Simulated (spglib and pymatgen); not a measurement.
Consider the following.

```
CELL_PARAMETERS angstrom
      5.87703     0.00000     0.00000
     -2.93851     5.08966     0.00000
      0.00000     0.00000    14.58249
ATOMIC_POSITIONS crystal
  Ba 0.66667 0.33333 0.59322
  Ba 0.33333 0.66667 0.40678
  Ba 0.33333 0.66667 0.09322
  Ba 0.66667 0.33333 0.90678
  Ba 0.00000 0.00000 0.75000
  Ba 0.00000 0.00000 0.25000
  Zr 0.00000 0.00000 0.50000
  Zr 0.00000 0.00000 0.00000
  Ir 0.66667 0.33333 0.16166
  Ir 0.33333 0.66667 0.83834
  Ir 0.33333 0.66667 0.66166
  Ir 0.66667 0.33333 0.33834
  O  0.33944 0.16972 0.08282
  O  0.66056 0.83028 0.91718
  O  0.16972 0.33944 0.58282
  O  0.83028 0.66056 0.41718
  O  0.83028 0.16972 0.08282
  O  0.16972 0.83028 0.91718
  O  0.66056 0.83028 0.58282
  O  0.33944 0.16972 0.41718
  O  0.83028 0.66056 0.08282
  O  0.16972 0.33944 0.91718
  O  0.16972 0.83028 0.58282
  O  0.83028 0.16972 0.41718
  O  0.01813 0.50906 0.75000
  O  0.98187 0.49094 0.25000
  O  0.50906 0.01813 0.25000
  O  0.49094 0.98187 0.75000
  O  0.49094 0.50906 0.75000
  O  0.50906 0.49094 0.25000
```

Task: What is the symmetry of this crystal? Give space group, standard cell and sites.

Result: Hexagonal, point group 6/mmm, Pearson symbol hP30; the primitive cell holds 30 atoms. Sites, in one of the equivalent choices of origin:

Space group P6₃/mmc (No. 194); a = 5.8770 Å, b = 5.8770 Å, c = 14.5825 Å, α = 90.00°, β = 90.00°, γ = 120.00°

```
atom  site  symmetry       x       y       z
----  ----  --------  ------  ------  ------
Ba      4f       3m.  0.3333  0.6667  0.0932
Ba      2b      -6m2  0.0000  0.0000  0.2500
Zr      2a      -3m.  0.0000  0.0000  0.0000
Ir      4f       3m.  0.6667  0.3333  0.1617
O      12k       .m.  0.3394  0.1697  0.0828
O       6h       mm2  0.5091  0.0181  0.2500
```

Coordinates from mp-1214509 of the Materials Project (computed, not measured). (spglib and pymatgen; tolerance 0.01 Å.)
